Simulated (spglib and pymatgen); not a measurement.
Space group F-43m (No. 216); a = 7.112 Å, b = 7.112 Å, c = 7.112 Å, α = 90.00°, β = 90.00°, γ = 90.00°

| atom | site | symmetry | x | y | z |
|---|---|---|---|---|---|
| Er | 4c | -43m | 0.2500 | 0.2500 | 0.2500 |
| Cd | 4a | -43m | 0.0000 | 0.0000 | 0.0000 |
| Cu | 16e | .3m | 0.6259 | 0.6259 | 0.6259 |

The cell is strained by -2 % along [110]; perpendicular directions and fractional coordinates are kept.

Problem. What space group results, and how do the sites split?

Solution. Orthorhombic, point group mm2 (order 4, from 24), Pearson symbol oI12. Sites in one of the equivalent settings:

Space group Imm2 (No. 44); a = 4.928 Å, b = 5.029 Å, c = 7.112 Å, α = β = γ = 90.00°

| atom | site | symmetry | x | y | z |
|---|---|---|---|---|---|
| Er | 2b | mm2 | 0.5000 | 0.0000 | 0.2500 |
| Cd | 2a | mm2 | 0.0000 | 0.0000 | 0.0000 |
| Cu | 4c | .m. | 0.2483 | 0.5000 | 0.1259 |
| Cu | 4d | m.. | 0.0000 | 0.2517 | 0.3741 |

Structure: Materials Project mp-12008, relaxed with DFT. Analysis: spglib and pymatgen, 0.01 Å.
